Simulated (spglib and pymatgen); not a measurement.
Space group I4/mmm (No. 139); a = b = 4.2270 Å, c = 13.7994 Å, α = β = γ = 90.00°

```json
[
 {"atom": "Rb", "site": "4e", "symmetry": "4mm", "x": "0.0000", "y": "0.0000", "z": "0.3537"},
 {"atom": "Mn", "site": "2a", "symmetry": "4/mmm", "x": "0.0000", "y": "0.0000", "z": "0.0000"},
 {"atom": "F", "site": "4e", "symmetry": "4mm", "x": "0.0000", "y": "0.0000", "z": "0.1527"},
 {"atom": "F", "site": "4c", "symmetry": "mmm.", "x": "0.0000", "y": "0.5000", "z": "0.0000"}
]
```

### Question
Which lines does a powder of this crystal give with Co Kα radiation (λ = 1.79026 Å)?

### Answer
Simulated powder pattern, Co Kα, λ = 1.79026 Å (kinematic, ideal powder, no thermal factors, no anomalous dispersion; the 30 strongest lines at most, above 1 %, up to 2θ = 90°):

```csv
2θ (°),d (Å),I/Imax (%),hkl
14.91,6.900,8.9,(002)
25.59,4.042,3.5,(101)
30.08,3.450,7.1,(004)
33.43,3.112,100,(103)
34.85,2.989,75,(110)
38.10,2.743,4.2,(112)
45.58,2.311,8.4,(105)
45.81,2.300,21,(006)
46.69,2.259,33,(114)
50.12,2.113,47,(200)
52.59,2.021,1.0,(202)
57.10,1.873,1.2,(211)
58.82,1.823,19,(116)
59.56,1.802,4.4,(204)
60.14,1.787,4.1,(107)
61.59,1.748,36,(213)
62.52,1.725,4.2,(008)
70.05,1.560,4.4,(215)
70.23,1.556,22,(206)
73.59,1.494,14,(220)
73.62,1.494,3.9,(118)
76.78,1.441,3.0,(109)
81.50,1.371,2.0,(224)
82.00,1.364,4.1,(217)
83.28,1.347,8.1,(303)
84.08,1.337,12,(310)
84.11,1.336,7.0,(208)
```

Structure: Materials Project mp-1206523, relaxed with DFT. (spglib and pymatgen; tolerance 0.01 Å.)
